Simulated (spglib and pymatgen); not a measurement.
GdAlSi in I4₁md

Space group I4₁md (No. 109); a = 4.1367 Å, b = 4.1367 Å, c = 14.4331 Å, α = 90.00°, β = 90.00°, γ = 90.00°

```tsv
atom	site	symmetry	x	y	z
Gd	4a	2mm.	0.0000	0.0000	0.8741
Al	4a	2mm.	0.0000	0.0000	0.4581
Si	4a	2mm.	0.0000	0.0000	0.2927
```

The cell is strained by -2 % along [010]; perpendicular directions and fractional coordinates are kept.

**Question.** Which space group has the crystal after this change?

**Answer.** Orthorhombic, point group mm2 (order 4, from 8), Pearson symbol oI12. (No energy is implied.) Sites in one of the equivalent settings:

Space group Imm2 (No. 44); a = 4.054 Å, b = 4.137 Å, c = 14.433 Å, α = β = γ = 90.00°

| atom | site | symmetry | x | y | z |
|---|---|---|---|---|---|
| Gd | 2a | mm2 | 0.0000 | 0.0000 | 0.1259 |
| Gd | 2b | mm2 | 0.0000 | 0.5000 | 0.3759 |
| Al | 2b | mm2 | 0.5000 | 0.0000 | 0.2919 |
| Al | 2a | mm2 | 0.0000 | 0.0000 | 0.5419 |
| Si | 2a | mm2 | 0.0000 | 0.0000 | 0.7073 |
| Si | 2b | mm2 | 0.5000 | 0.0000 | 0.4573 |

Structure: Materials Project mp-1224619, relaxed with DFT. (spglib and pymatgen; tolerance 0.01 Å.)
